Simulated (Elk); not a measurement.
## A self-consistent single point of AlP (R3m, 2 atoms in the cell) with Elk

Method: PBE, all-electron FP-LAPW, Elk's shipped species files, APW+lo basis with extra local orbitals in Elk.

Input as run:

```
tasks
  0

xctype
  20

rgkmax
  7.5

gmaxvr
  16.0

nxlo
  2

lorbcnd
  .true.

rmtscf
  0.94

lmaxi
  3

swidth
  0.00183747

maxscl
  100

avec
    0.0000000000    5.1847470818    5.1847470818
    5.1847470818    0.0000000000    5.1847470818
    5.1847470818    5.1847470818    0.0000000000

sppath
  'species/'

atoms
  2
  'Al.in'
  1
  0.0052610000  0.0052610000  0.0052610000    0.0 0.0 0.0
  'P.in'
  1
  0.2500000000  0.2500000000  0.2500000000    0.0 0.0 0.0

ngridk
  4 4 4
```

Log, with long lists cut:

```
│ Elk code version 10.2.4 │

All units are atomic (Hartree, Bohr, etc.)

│ Ground-state run starting from atomic densities │

Lattice vectors :
   0.000000000       5.184747082       5.184747082
   5.184747082       0.000000000       5.184747082
   5.184747082       5.184747082       0.000000000

Unit cell volume      :    278.7486182
Brillouin zone volume :   0.8898706478

Muffin-tin inner radius fraction :   0.1000000000E-01

Nuclei treated as point charges

Species :    1 (Al)
 parameters loaded from : Al.in
 name : aluminium
 nuclear charge    :   -13.00000000
 electronic charge :    13.00000000
 atomic mass :    49184.33492
 muffin-tin radius :    2.068000000
 number of radial points in muffin-tin :    397
 atomic positions (lattice), magnetic fields (Cartesian) :
   1 :   0.00000000  0.00000000  0.00000000    0.00000000  0.00000000  0.00000000

Species :    2 (P)
 parameters loaded from : P.in
 name : phosphorus
 nuclear charge    :   -15.00000000
 electronic charge :    15.00000000
 atomic mass :    56461.71226
 muffin-tin radius :    2.068000000
 number of radial points in muffin-tin :    397
 atomic positions (lattice), magnetic fields (Cartesian) :
   1 :   0.24473900  0.24473900  0.24473900    0.00000000  0.00000000  0.00000000

Total number of atoms per unit cell :    2

Spin treatment :
 spin-unpolarised

Number of Bravais lattice symmetries :   48
Number of crystal symmetries         :    6
Crystal has no inversion symmetry
Complex Hermitian eigensolver will be used

k-point grid :      4     4     4
k-point offset :    0.000000000       0.000000000       0.000000000
k-point set is reduced with full crystal symmetry group
Total number of k-points :       20

Muffin-tin radius times maximum |G+k| :    7.500000000
 using average radius
Maximum |G+k| for APW functions       :    3.626692456
Maximum (1/2)|G+k|²                   :    6.576449087
Maximum |G| for potential and density :    16.00000000
 potential will be trimmed for |G| > 2 gkmax
Constant for pseudocharge density :    8
Radial integration step length :    4

G-vector grid sizes :     40    40    40
Number of G-vectors :    19339

Maximum angular momentum used for
 APW functions                      :    8
 outer part of muffin-tin           :    6
 inner part of muffin-tin           :    3

Total nuclear charge    :   -28.00000000
Total core charge       :    14.00000000
Total valence charge    :    14.00000000
Total excess charge     :    0.000000000
Total electronic charge :    28.00000000

Effective Wigner radius, rₛ :    1.334510599

Number of empty states         :    8
Total number of valence states :   15
Total number of core states    :   14

Conduction state local-orbitals added automatically
Total number of local-orbitals :  134

Exchange-correlation functional :     20     0     0
 Perdew-Burke-Ernzerhof, Phys. Rev. Lett. 77, 3865 (1996)
 gradient requirement :    1
 generalised gradient approximation (GGA)

Smearing type :    3
 Fermi-Dirac
Smearing width :   0.1837470000E-02
Effective electronic temperature (K) :    580.2271348

Mixing type :    3
 Broyden mixing, J. Phys. A: Math. Gen. 17, L317 (1984)

Kohn-Sham potential initialised from atomic data

│ Self-consistent loop started │
│ Loop number : 1 │
 total energy                :     -588.257681195
│ Loop number : 2 │
 total energy                :     -588.215177888
RMS change in Kohn-Sham potential (target) :   0.6258802338     (  0.1000000000E-05)
Absolute change in total energy (target)   :   0.4250330624E-01 (  0.1000000000E-03)
│ Loop number : 3 │
 total energy                :     -587.239447899
RMS change in Kohn-Sham potential (target) :   0.4495623933     (  0.1000000000E-05)
Absolute change in total energy (target)   :   0.9863558164     (  0.1000000000E-03)
│ Loop number : 4 │
 total energy                :     -586.039518577
RMS change in Kohn-Sham potential (target) :   0.2088254675     (  0.1000000000E-05)
Absolute change in total energy (target)   :    1.446518276     (  0.1000000000E-03)
│ Loop number : 5 │
 total energy                :     -585.357131375
RMS change in Kohn-Sham potential (target) :   0.6695749289E-01 (  0.1000000000E-05)
Absolute change in total energy (target)   :    1.044016771     (  0.1000000000E-03)
│ Loop number : 6 │
 total energy                :     -585.118100434
RMS change in Kohn-Sham potential (target) :   0.1614434733E-01 (  0.1000000000E-05)
Absolute change in total energy (target)   :   0.5000351339     (  0.1000000000E-03)
│ Loop number : 7 │
 total energy                :     -585.042952298
RMS change in Kohn-Sham potential (target) :   0.1158550197E-02 (  0.1000000000E-05)
Absolute change in total energy (target)   :   0.2001569189     (  0.1000000000E-03)
│ Loop number : 8 │
 total energy                :     -585.043575508
RMS change in Kohn-Sham potential (target) :   0.5558169879E-03 (  0.1000000000E-05)
Absolute change in total energy (target)   :   0.4941602036E-01 (  0.1000000000E-03)
│ Loop number : 9 │
 total energy                :     -585.042556655
RMS change in Kohn-Sham potential (target) :   0.7488659326E-04 (  0.1000000000E-05)
Absolute change in total energy (target)   :   0.1337285740E-01 (  0.1000000000E-03)
│ Loop number : 10 │
 total energy                :     -585.041938512
RMS change in Kohn-Sham potential (target) :   0.3048702517E-04 (  0.1000000000E-05)
Absolute change in total energy (target)   :   0.3961358132E-02 (  0.1000000000E-03)
│ Loop number : 11 │
 total energy                :     -585.041646087
RMS change in Kohn-Sham potential (target) :   0.1808709439E-05 (  0.1000000000E-05)
Absolute change in total energy (target)   :   0.1282763682E-02 (  0.1000000000E-03)
│ Loop number : 12 │
 total energy                :     -585.041654837
RMS change in Kohn-Sham potential (target) :   0.9545103129E-06 (  0.1000000000E-05)
Absolute change in total energy (target)   :   0.3119418628E-03 (  0.1000000000E-03)
│ Loop number : 13 │
 total energy                :     -585.041644163
RMS change in Kohn-Sham potential (target) :   0.4563036158E-06 (  0.1000000000E-05)
Absolute change in total energy (target)   :   0.8865893369E-04 (  0.1000000000E-03)
Convergence targets achieved

│ Loop number : 14 │

Energies :
 Fermi                       :     0.190681406894
 sum of eigenvalues          :     -319.920216284
 electron kinetic            :      586.591122793
 core electron kinetic       :      515.282259264
 Coulomb                     :     -1129.70327474
 Coulomb potential           :     -852.420196453
 nuclear-nuclear             :     -88.4288648655
 electron-nuclear            :     -1230.12862330
 Hartree                     :      188.854213424
 Madelung                    :     -703.493176516
 xc potential                :     -54.0911426249
 exchange                    :     -40.8604035195
 correlation                 :     -1.06907841465
 electron entropic           :    -0.191863847117E-08
 total energy                :     -585.041633885

Density of states at Fermi energy :   0.3628571451E-04
 (states/Hartree/unit cell)

Estimated indirect band gap :   0.5383416482E-01
 from k-point      1 to k-point      8
Estimated direct band gap   :   0.1114445833
 at k-point      1

Charges :
 core                        :    14.00000000
 valence                     :    14.00000000
 interstitial                :    3.929766462
 muffin-tins (core leakage)
  species :    1 (Al)
   atom    1                 :    11.01896281     (  0.9651642232E-03)
  species :    2 (P)
   atom    1                 :    13.05127073     (  0.6788673052E-03)
 total in muffin-tins        :    24.07023354
 total calculated charge     :    27.98801052
 total charge                :    28.00000000
 error                       :   0.1198947945E-01

│ Self-consistent loop stopped │
```

The run converged in 14 iterations. The count includes the last loop, which Elk runs after its targets are met.

The starting cell has typed, rounded lattice constants, without a prior relaxation at this level. Its lattice was rescaled by up to half a per cent. One atom was moved a little off its site on purpose. Values depend on the basis (sphere radii, cutoffs, local orbitals), which need not be converged.
